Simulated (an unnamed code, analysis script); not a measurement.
# CmIr2: magnetic anisotropy by several levels

Wanted: the easy axis, the anisotropy energy and the orbital moments of CmIr2, with the cost of each level.

Calculated with the unnamed code; PBE with U = 2 eV on Cm f (ortho-atomic projectors), PAW set soft_2.

This is a report of a sequence of runs, with most program output left out.

In doubt: an open 5f shell, unless half filled, can sit in one of many states, so energies may not be the lowest and differences between runs may mislead; warnings of the run leave room for a lower electronic state (step 3), so energies may not be the lowest and differences between runs may mislead.

## 1. The starting structure

Symmetry: Fd-3m, No. 227, cubic system. Conventional cell: a = 7.561 Å, b = 7.561 Å, c = 7.561 Å, α = 90.00°, β = 90.00°, γ = 90.00°. Nearest to Cm lie 12 Ir at 3.13 Å and 4 Cm at 3.27 Å. Ir has 6 Ir at 2.67 Å and 6 Cm at 3.13 Å nearest. Farther neighbours are not listed.

The cell of this run holds 6 atoms, 2 of them with a starting moment; values «a cell» refer to the cell of the run in question.

## 2. Collinear start 1: ferro ++

The order that a run ends on hangs on its start, so several orders are typed and the lowest is carried on. The program's own search can turn an unstable start over.

Contents of input.yaml:

```yaml
crystal:
  lattice:
    - [0.0, 3.7805, 3.7805]
    - [3.7805, 0.0, 3.7805]
    - [3.7805, 3.7805, 0.0]
  atoms:
    - { symbol: Cm, position: [0.0, 0.0, 0.0], spin: 7.0 }
    - { symbol: Cm, position: [0.25, 0.25, 0.25], spin: 7.0 }
    - { symbol: Ir, position: [0.625, 0.625, 0.625] }
    - { symbol: Ir, position: [0.125, 0.625, 0.625] }
    - { symbol: Ir, position: [0.625, 0.625, 0.125] }
    - { symbol: Ir, position: [0.625, 0.125, 0.625] }
magnetization:
  spin_polarized: true
kpoints:
  mp_grid: { grid: [6, 6, 6] }
hamiltonian:
  xc: pbe
  hubbard:
    projectors: ortho-atomic
    sites: [{ species: Cm, l: f, u_eff: 2.0 }]
scf:
  occupations: { method: fermi_dirac, width: 0.03 }
  max_iter: 120
  convergence: { dr2_threshold: 1.0e-08 }
output:
  write_density: true
  write_potential: true
  elf: true
  volumetric_format: npy
```

The run is started by

```console
> dft run input.yaml --threads 1 --pin off --max-ram 2048MiB --backend cpu --events-out ev --progress --plain --runs-dir out
```

It took 20 s on 1 thread of Arm Neoverse V2, shared host; peak memory 0.62 GiB.

It ends ferromagnetic, with 6.85 μB on the largest site.

## 3. Collinear start 2: antiferro +-

The density is converged from the given moments; the state reached depends on that start.

input.yaml, the sections that differ from step 2:

```yaml
crystal:
  lattice:
    - [0.0, 3.7805, 3.7805]
    - [3.7805, 0.0, 3.7805]
    - [3.7805, 3.7805, 0.0]
  atoms:
    - { symbol: Cm, position: [0.0, 0.0, 0.0], spin: 7.0 }
    - { symbol: Cm, position: [0.25, 0.25, 0.25], spin: -7.0 }
    - { symbol: Ir, position: [0.625, 0.625, 0.625] }
    - { symbol: Ir, position: [0.125, 0.625, 0.625] }
    - { symbol: Ir, position: [0.625, 0.625, 0.125] }
    - { symbol: Ir, position: [0.625, 0.125, 0.625] }
# magnetization, kpoints, hamiltonian, scf: as in step 2
# output: removed
```

Elapsed: 26 s, on 1 thread; peak memory 0.55 GiB.

It ends antiferromagnetic, with 6.78 μB on the largest site.

## 4. The collinear states

| typed order | atoms | final state | energy (meV/atom) | largest moment (μB) |
| --- | --- | --- | --- | --- |
| ferro ++ | 6 | ferromagnetic | 0.00 | 6.85 |
| antiferro +- | 6 | antiferromagnetic | 3.49 | 6.78 |

The session goes on from the lowest state with moments found, typed ferro ++.

Spin moment in the atom's sphere by atom:

| atom | spin moment in the atom's sphere (μB) |
| --- | --- |
| Cm1 | 6.85 |
| Cm2 | 6.85 |
| Ir3 | -0.07 |
| Ir4 | -0.07 |
| Ir5 | -0.07 |
| Ir6 | -0.07 |

Tables count atoms from 1; parts of the log count from 0.

## 5. Mesh refined

Levels at the Fermi energy are partly filled, so moments and energy differences can hang on the k-mesh, and the state is solved again on a denser one.

input.yaml, the sections that differ from step 3:

```yaml
crystal:
  lattice:
    - [0.0, 3.7805, 3.7805]
    - [3.7805, 0.0, 3.7805]
    - [3.7805, 3.7805, 0.0]
  atoms:
    - { symbol: Cm, position: [0.0, 0.0, 0.0], spin: 6.85 }
    - { symbol: Cm, position: [0.25, 0.25, 0.25], spin: 6.85 }
    - { symbol: Ir, position: [0.625, 0.625, 0.625] }
    - { symbol: Ir, position: [0.125, 0.625, 0.625] }
    - { symbol: Ir, position: [0.625, 0.625, 0.125] }
    - { symbol: Ir, position: [0.625, 0.125, 0.625] }
kpoints:
  mp_grid: { grid: [9, 9, 9] }
basis:
  ecutwfc: 420.0
checkpoint:
  read: start
  write: ck
  compress: false
  write_wavefunctions: false
  write_every: 100000
# magnetization, hamiltonian, scf: as in step 3
```

The run is started by

```console
> dft run input.yaml --threads 4 --pin off --max-ram 8192MiB --backend cpu --events-out ev --progress --plain --runs-dir out
```

The job ended after 7.2 s (4 threads; peak memory 0.84 GiB; 26 s of CPU time).

Spin moment in the atom's sphere by atom:

| atom | spin moment in the atom's sphere (μB) |
| --- | --- |
| Cm1 | 6.85 |
| Cm2 | 6.85 |
| Ir3 | -0.06 |
| Ir4 | -0.06 |
| Ir5 | -0.06 |
| Ir6 | -0.06 |

The run ends ferromagnetic, with a net moment of 14.0 μB a cell.

The folder named start holds the saved collinear state.

## 6. Moments along [001], mesh 7×7×7

Spin–orbit coupling ties the moments to the lattice. One self-consistent run is made for each direction, alike in all else.

input.yaml, the sections that differ from step 5:

```yaml
crystal:
  lattice:
    - [0.0, 3.7805, 3.7805]
    - [3.7805, 0.0, 3.7805]
    - [3.7805, 3.7805, 0.0]
  atoms:
    - { symbol: Cm, position: [0.0, 0.0, 0.0], spin: 6.85, spin_axis: [0.0, 0.0, 1.0] }
    - { symbol: Cm, position: [0.25, 0.25, 0.25], spin: 6.85, spin_axis: [0.0, 0.0, 1.0] }
    - { symbol: Ir, position: [0.625, 0.625, 0.625] }
    - { symbol: Ir, position: [0.125, 0.625, 0.625] }
    - { symbol: Ir, position: [0.625, 0.625, 0.125] }
    - { symbol: Ir, position: [0.625, 0.125, 0.625] }
kpoints:
  mp_grid: { grid: [7, 7, 7] }
hamiltonian:
  xc: pbe
  hubbard:
    projectors: ortho-atomic
    sites: [{ species: Cm, l: f, u_eff: 2.0 }]
  noncollinear_xc: locally_collinear
magnetization:
  noncollinear: true
  spin_orbit: true
output:
  hubbard: { sites: [{ species: Cm, l: f }, { species: Ir, l: d }] }
  write_density: true
  write_potential: true
  elf: true
  volumetric_format: npy
# scf, basis, checkpoint: as in step 5
```

The run is started by

```console
> dft run input.yaml --threads 1 --pin off --max-ram 2048MiB --backend cpu --events-out ev --progress --plain --runs-dir out
```

Wall time 6.6 min (1 thread); peak memory 1.7 GiB.

It ends ferromagnetic, with 6.52 μB on the largest site. The orbital moment of Cm no. 1 has a size of 0.18 μB.

Orbital moment of the d or f shell by atom:

| atom | x (μB) | y (μB) | z (μB) | size |
| --- | --- | --- | --- | --- |
| Cm1 | 0.000 | 0.000 | 0.179 | 0.179 |
| Cm2 | 0.000 | 0.000 | 0.179 | 0.179 |
| Ir3 | -0.008 | -0.008 | -0.028 | 0.030 |
| Ir4 | 0.008 | -0.008 | -0.028 | 0.030 |
| Ir5 | 0.008 | 0.008 | -0.028 | 0.030 |
| Ir6 | -0.008 | 0.008 | -0.028 | 0.030 |

## 7. Moments along [110], mesh 7×7×7

input.yaml, the sections that differ from step 6:

```yaml
crystal:
  lattice:
    - [0.0, 3.7805, 3.7805]
    - [3.7805, 0.0, 3.7805]
    - [3.7805, 3.7805, 0.0]
  atoms:
    - { symbol: Cm, position: [0.0, 0.0, 0.0], spin: 6.85, spin_axis: [0.707107, 0.707107, 0.0] }
    - { symbol: Cm, position: [0.25, 0.25, 0.25], spin: 6.85, spin_axis: [0.707107, 0.707107, 0.0] }
    - { symbol: Ir, position: [0.625, 0.625, 0.625] }
    - { symbol: Ir, position: [0.125, 0.625, 0.625] }
    - { symbol: Ir, position: [0.625, 0.625, 0.125] }
    - { symbol: Ir, position: [0.625, 0.125, 0.625] }
output:
  hubbard: { sites: [{ species: Cm, l: f }, { species: Ir, l: d }] }
# kpoints, hamiltonian, scf, basis, magnetization, checkpoint: as in step 6
```

Elapsed: 11 min, on 1 thread; peak memory 2 GiB.

It ends ferromagnetic, with 6.52 μB on the largest site. The orbital moment of Cm no. 1 has a size of 0.18 μB.

## 8. Moments along [111], mesh 7×7×7

Changes to input.yaml since step 7:

```diff
@@ -6,4 +6,4 @@
   atoms:
-    - { symbol: Cm, position: [0.0, 0.0, 0.0], spin: 6.85, spin_axis: [0.707107, 0.707107, 0.0] }
-    - { symbol: Cm, position: [0.25, 0.25, 0.25], spin: 6.85, spin_axis: [0.707107, 0.707107, 0.0] }
+    - { symbol: Cm, position: [0.0, 0.0, 0.0], spin: 6.85, spin_axis: [0.57735, 0.57735, 0.57735] }
+    - { symbol: Cm, position: [0.25, 0.25, 0.25], spin: 6.85, spin_axis: [0.57735, 0.57735, 0.57735] }
     - { symbol: Ir, position: [0.625, 0.625, 0.625] }
```

The job ended after 7.9 min (1 thread; peak memory 1.8 GiB).

It ends ferromagnetic, with 6.52 μB on the largest site. The orbital moment of Cm no. 1 has a size of 0.18 μB.

## 9. Moments along [001], mesh 9×9×9

The anisotropy is a small difference of large sums over k, so the mesh is changed to 9×9×9.

input.yaml, the sections that differ from step 8:

```yaml
crystal:
  lattice:
    - [0.0, 3.7805, 3.7805]
    - [3.7805, 0.0, 3.7805]
    - [3.7805, 3.7805, 0.0]
  atoms:
    - { symbol: Cm, position: [0.0, 0.0, 0.0], spin: 6.85, spin_axis: [0.0, 0.0, 1.0] }
    - { symbol: Cm, position: [0.25, 0.25, 0.25], spin: 6.85, spin_axis: [0.0, 0.0, 1.0] }
    - { symbol: Ir, position: [0.625, 0.625, 0.625] }
    - { symbol: Ir, position: [0.125, 0.625, 0.625] }
    - { symbol: Ir, position: [0.625, 0.625, 0.125] }
    - { symbol: Ir, position: [0.625, 0.125, 0.625] }
kpoints:
  mp_grid: { grid: [9, 9, 9] }
# hamiltonian, scf, basis, magnetization, output, checkpoint: as in step 8
```

Elapsed: 16 min, on 1 thread; peak memory 2 GiB.

It ends ferromagnetic, with 6.52 μB on the largest site. The orbital moment of Cm no. 1 has a size of 0.18 μB.

The spin–orbit runs not shown (2) differ from those above in the direction alone.

## 10. Side runs that gave no result

| changed | outcome |
| --- | --- |
| none (memory cap of the command) | refused or stopped by the program |

## 11. Spin and orbital moments

Atoms are numbered from 1 in the order of the input (the log counts from 0); those that repeat these sizes, with either sign, are left out. Spin and orbital moments of the d and f shells:

| method | basis | mesh | direction | atom | shell spin along it (μB) | orbital moment along it (μB) |
| --- | --- | --- | --- | --- | --- | --- |
| self-consistent | PAW | 7x7x7 | [001] | Cm no. 1 | 6.47 | 0.1788 |
| self-consistent | PAW | 7x7x7 | [001] | Ir no. 3 | -0.0722 | -0.0277 |
| self-consistent | PAW | 7x7x7 | [110] | Cm no. 1 | 6.469 | 0.1791 |
| self-consistent | PAW | 7x7x7 | [110] | Ir no. 3 | -0.0735 | -0.036 |
| self-consistent | PAW | 7x7x7 | [110] | Ir no. 4 | -0.0721 | -0.0201 |
| self-consistent | PAW | 7x7x7 | [111] | Cm no. 1 | 6.469 | 0.1791 |
| self-consistent | PAW | 7x7x7 | [111] | Ir no. 3 | -0.0746 | -0.0439 |
| self-consistent | PAW | 7x7x7 | [111] | Ir no. 4 | -0.0725 | -0.0228 |
| self-consistent | PAW | 9x9x9 | [001] | Cm no. 1 | 6.47 | 0.1789 |
| self-consistent | PAW | 9x9x9 | [001] | Ir no. 3 | -0.0793 | -0.0314 |
| self-consistent | PAW | 9x9x9 | [110] | Cm no. 1 | 6.469 | 0.1791 |
| self-consistent | PAW | 9x9x9 | [110] | Ir no. 3 | -0.0798 | -0.0394 |
| self-consistent | PAW | 9x9x9 | [110] | Ir no. 4 | -0.0789 | -0.0233 |
| self-consistent | PAW | 9x9x9 | [111] | Cm no. 1 | 6.469 | 0.1792 |
| self-consistent | PAW | 9x9x9 | [111] | Ir no. 3 | -0.081 | -0.0476 |
| self-consistent | PAW | 9x9x9 | [111] | Ir no. 4 | -0.079 | -0.0259 |

## 12. Summary of results

```
shell spin of Cm no. 1, moments [001]                    : 6.47 μB
orbital moment of Cm no. 1 along its axis, moments [001] : 0.179 μB
```

What this shows: On Cm no. 1 the orbital moment is parallel to the spin and runs from 0.18 to 0.18 μB over directions and meshes. Energy differences between runs with 5f moments are listed as in doubt for this program, so their energies are not subtracted and no easy axis is named. The runs on the finest mesh spread over 0.53 meV a cell. The state has partly filled levels, and there a U can create or enlarge moments. Only this order was carried on, and the real compound can order otherwise. Energies are free energies at a smearing of 0.03 eV, and with partly filled levels differences shift, at times strongly, as the smearing goes to zero.

[Logs and program files are shortened in this print: banners, set-up blocks, solver, clock and traceback lines can be left out without a mark of their own.]

[Logs are printed without paths, hosts, clocks, repeated set-up lines and the standing remarks that a program may print on its own settings, such as how far it seeks lower states.]

[Hosts, paths, dates, database ids (printed as entryN), source tags and the programs' standing remarks are cut or masked in the printed files.]
